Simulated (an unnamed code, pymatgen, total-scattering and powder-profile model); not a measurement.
## Polymorphs of Be5Ge2 by powder diffraction

Simulated with pymatgen: kinematic powder X-ray diffraction, neutral independent atoms without anomalous dispersion, Lorentz-polarisation factor of an unpolarised beam without monochromator; no thermal factor. In this Laue class inequivalent planes fall at the same angle; a line is named by one strong member, which may differ between radiations.

Reference patterns for Co Kα (mean) X-rays, λ = 1.79026 Å (the strongest 22 lines at most, each phase's strongest in the range = 100):

A. Be5Ge2: R-3m, a = 3.693 Å, c = 21.396 Å, 21 atoms in the cell, 3.75 g/cm³.

d 3.566 Å (31, 006), d 3.065 Å (100, 012), d 2.745 Å (58, 104), d 2.562 Å (3.0, 015), d 2.377 Å (3.1, 009), d 2.210 Å (2.2, 107), d 2.052 Å (34, 018), d 1.847 Å (31, 110), d 1.783 Å (5.6, 0 0 12), d 1.778 Å (20, 1 0 10), d 1.662 Å (2.9, 0 1 11), d 1.640 Å (20, 116), d 1.582 Å (13, 202), d 1.532 Å (10, 024), d 1.464 Å (2.7, 1 0 13), d 1.458 Å (3.9, 119)

B. Be5Ge2: R3m, a = 3.957 Å, c = 17.761 Å, 21 atoms in the cell, 3.94 g/cm³.

d 3.197 Å (100, 012), d 2.960 Å (27, 006), d 2.713 Å (70, 104), d 2.466 Å (2.4, 015), d 2.039 Å (3.0, 107), d 1.979 Å (42, 110), d 1.863 Å (32, 018), d 1.682 Å (15, 202), d 1.645 Å (28, 116), d 1.599 Å (13, 024), d 1.577 Å (10, 1 0 10), d 1.480 Å (2.9, 0 0 12), d 1.461 Å (1.4, 0 1 11), d 1.397 Å (1.7, 119)

All phases are invented structures, not known compounds.

Simulated profile: kinematic lines, pseudo-Voigt shape with a Gaussian part from the instrument and a Lorentzian part 0.9λ/(D cos θ) + 4ε tan θ from the sample; no absorption or asymmetry.

The scan: X-rays of λ = 0.4138 Å; 2° to 19° in steps of 0.005°; instrument width H² = U tan²θ + V tan θ + W with U = 0.00213, V = -7.25e-05, W = 0.000261 deg²; strongest peak 10000 counts, Poisson noise, background 5 % of it at low angle. Picked peaks:

```
2θ (°)  height
 3.323     1.0
 6.652    30.8
 7.742   100.0
 8.644    58.9
 9.265     3.1
 9.985     3.2
10.744     2.4
11.575    36.0
12.866    33.0
13.361    22.2
14.303     3.4
14.496    21.1
15.032    13.5
15.521     9.6
15.880     0.7
16.255     3.0
16.312     4.3
16.684     0.8
16.794     0.7
17.259     4.2
17.339     9.7
18.567    13.6
```

Q: Which form is this?

A (Be5Ge2, R-3m): its lines 006 (d = 3.566 Å) at 6.65°, 012 (d = 3.065 Å) at 7.74°, 104 (d = 2.745 Å) at 8.64° and 110 (d = 1.847 Å) at 12.87° stand free of the others.

The sample is form A alone (crystallites of 100 nm and microstrain 0.0002).

Wall times in the study that this comes from, which may hold more runs than are used here (Be5Ge2), all on 4 threads of AMD EPYC 9B45 (Zen 5), shared host:

| program | run | level | atoms | k-mesh | cutoff | runs | wall time |
| --- | --- | --- | --- | --- | --- | --- | --- |
| pymatgen | X-ray powder pattern | – | – | – | – | 2 | 0.93 to 1 s each |
| unnamed code | cell relaxation | r2SCAN | 7 | 8×8×8 | 500 eV | 2 | 16 to 18 s each |

[Logs are printed without paths, hosts, clocks, repeated set-up lines and the standing remarks that a program may print on its own settings, such as how far it seeks lower states.]

[A formula made up here can match a known compound.]
